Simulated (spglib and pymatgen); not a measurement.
## KBF₄ in Pnma

```cif
data_B4F16K4
_chemical_formula_sum 'K4 B4 F16'
_space_group_name_H-M_alt 'Pnma'
_space_group_IT_number 62
_space_group_name_Hall '-P 2ac 2n'
_cell_length_a 8.53375
_cell_length_b 5.36240
_cell_length_c 6.94102
_cell_angle_alpha 90.000
_cell_angle_beta 90.000
_cell_angle_gamma 90.000
loop_
_atom_site_label
_atom_site_type_symbol
_atom_site_symmetry_multiplicity
_atom_site_Wyckoff_symbol
_atom_site_fract_x
_atom_site_fract_y
_atom_site_fract_z
_atom_site_occupancy
K1 K 4 c 0.18305 0.25000 0.15874 1
B1 B 4 c 0.06370 0.25000 0.68912 1
F1 F 8 d 0.07803 0.03629 0.80713 1
F2 F 4 c 0.08329 0.75000 0.39988 1
F3 F 4 c 0.18470 0.25000 0.55226 1
```

**Question.** Decompose the zone-centre vibrations into irreducible representations and say which are IR or Raman active.

**Answer.** Point group mmm, 24 atoms in the primitive cell, 72 modes. Γ = 11Ag + 7B1g + 11B2g + 7B3g + 7Au + 11B1u + 7B2u + 11B3u. Acoustic: B1u + B2u + B3u. IR active: 10B1u + 6B2u + 10B3u. Raman active: 11Ag + 7B1g + 11B2g + 7B3g. Silent: 7Au. (Labels as in phonopy's character tables, standard setting.)

Coordinates from mp-4929 of the Materials Project (computed, not measured). Analysis: spglib and pymatgen, 0.01 Å.
